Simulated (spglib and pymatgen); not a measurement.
Space group Fm-3m (No. 225); a = b = c = 11.999 Å, α = β = γ = 90.00°

```
atom  site  symmetry       x       y       z
----  ----  --------  ------  ------  ------
Tl      8c      -43m  0.2500  0.2500  0.2500
Bi     24e      4m.m  0.0000  0.0000  0.2407
F      48i      m.m2  0.1644  0.1644  0.5000
F      32f       .3m  0.1133  0.1133  0.1133
```

Problem. Do the factor-group analysis of the Γ-point phonons.

Solution. Point group m-3m, 28 atoms in the primitive cell, 84 modes. Γ = 3A1g + A2g + 4Eg + 4T1g + 6T2g + 2A2u + 2Eu + 8T1u + 4T2u. Acoustic: T1u. IR active: 7T1u. Raman active: 3A1g + 4Eg + 6T2g. Silent: A2g + 4T1g + 2A2u + 2Eu + 4T2u. (Labels as in phonopy's character tables, standard setting.)

Structure: Materials Project mp-1208058, relaxed with DFT. Worked out with spglib and pymatgen to 0.01 Å.
